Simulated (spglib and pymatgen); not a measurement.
Lu6Co2Sn in Immm

```cif
data_Co8Lu24Sn4
_chemical_formula_sum 'Lu24 Co8 Sn4'
_space_group_name_H-M_alt 'Immm'
_space_group_IT_number 71
_space_group_name_Hall '-I 2 2'
_cell_length_a 9.16004
_cell_length_b 9.36661
_cell_length_c 9.60400
_cell_angle_alpha 90.000
_cell_angle_beta 90.000
_cell_angle_gamma 90.000
loop_
_atom_site_label
_atom_site_type_symbol
_atom_site_symmetry_multiplicity
_atom_site_Wyckoff_symbol
_atom_site_fract_x
_atom_site_fract_y
_atom_site_fract_z
_atom_site_occupancy
Lu1 Lu 8 l 0.00000 0.28890 0.26363 1
Lu2 Lu 8 n 0.21589 0.18366 0.00000 1
Lu3 Lu 8 m 0.18768 0.00000 0.32562 1
Co1 Co 4 h 0.00000 0.15644 0.50000 1
Co2 Co 4 i 0.00000 0.00000 0.11444 1
Sn1 Sn 2 d 0.00000 0.50000 0.00000 1
Sn2 Sn 2 b 0.50000 0.00000 0.00000 1
```

**Question.** What layers does a cut along (001) meet, and what is the surface unit cell?

**Answer.** Surface mesh 9.160 Å × 9.367 Å, angle 90.0°, area 85.80 Å². The stacking repeats (up to a lateral shift) every 4.802 Å. Layers (atoms within 0.1 Å grouped), per mesh:

```tsv
layer	height (Å)	atoms	gap to next (Å)
1	0.00	Co	0.58
2	0.58	Lu2	0.60
3	1.17	Lu2	0.26
4	1.43	Lu2	0.60
5	2.03	Lu2	0.58
6	2.60	Co	1.10
7	3.70	Co2 Lu4 Sn2	1.10
```

Coordinates from mp-1210568 of the Materials Project (computed, not measured). By spglib and pymatgen, symprec 0.01 Å.
